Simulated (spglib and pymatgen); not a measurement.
Space group P4₂nm (No. 102); a = 4.6247 Å, b = 4.6247 Å, c = 8.3473 Å, α = 90.00°, β = 90.00°, γ = 90.00°

```csv
atom,site,symmetry,x,y,z
Li,2a,2.mm,0.0000,0.0000,0.0159
Fe,2a,2.mm,0.0000,0.0000,0.6625
F,4c,..m,0.2684,0.2684,0.6624
F,4c,..m,0.3165,0.3165,0.3161
F,4c,..m,0.3080,0.3080,0.0157
```

Decompose the zone-centre vibrations into irreducible representations and say which are IR or Raman active.

Point group 4mm, 16 atoms in the primitive cell, 48 modes. Γ = 8A1 + 3A2 + 3B1 + 8B2 + 13E. Acoustic: A1 + E. IR active: 7A1 + 12E. Raman active: 7A1 + 3B1 + 8B2 + 12E. Silent: 3A2. (Labels as in phonopy's character tables, standard setting.)

The structure is the DFT-relaxed one (GGA, GGA+U or r2SCAN) of Materials Project entry mp-1222351. (spglib and pymatgen; tolerance 0.01 Å.)
